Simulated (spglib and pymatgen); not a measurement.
# ScCu2: one structure

An unreduced description of a crystal follows.

```xyz
6
Lattice="1.6379 -1.6379 4.1629 -4.9138 1.6379 4.1629 0.0000 -3.2759 0.0000" Properties=species:S:1:pos:R:3 pbc="T T T"
Cu    -3.7382    -0.6447     5.2036
Cu    -0.4624    -0.6447     2.3089
Cu    -2.1003    -2.2826     6.4718
Cu    -0.4624    -3.9205     5.2036
Sc     1.1756    -2.2826     3.7563
Sc    -2.1003    -2.2826     3.7563
```

**Question.** Determine the space group and list the independent atoms.

**Answer.** Tetragonal, point group 4/mmm, Pearson symbol tI6; the primitive cell holds 3 atoms. Sites, in one of the equivalent choices of origin:

Space group I4/mmm (No. 139); a = 3.276 Å, b = 3.276 Å, c = 8.326 Å, α = 90.00°, β = 90.00°, γ = 90.00°

```csv
atom,site,symmetry,x,y,z
Sc,2a,4/mmm,0.0000,0.0000,0.0000
Cu,4e,4mm,0.0000,0.0000,0.3262
```

The structure is the DFT-relaxed one (GGA, GGA+U or r2SCAN) of Materials Project entry mp-1018149. (spglib and pymatgen; tolerance 0.01 Å.)
